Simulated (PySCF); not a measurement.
All values below come from r2SCAN-D4/def2-TZVP run with PySCF 2.14.0. Gas-phase values, no solvent. 

Reference species (SMILES): `[SiH3][GaH]` (neutral, multiplicity 2).

```
Property        Value
-------------  ------
dipole moment  0.25 D
```

Changed species: `[SiH3][Ga][SiH3]` (radical fragment; the reference has radical fragment).

Question: Predict the effect on the dipole moment.

Answer: the dipole moment falls by 0.08 D, to 0.17 D.
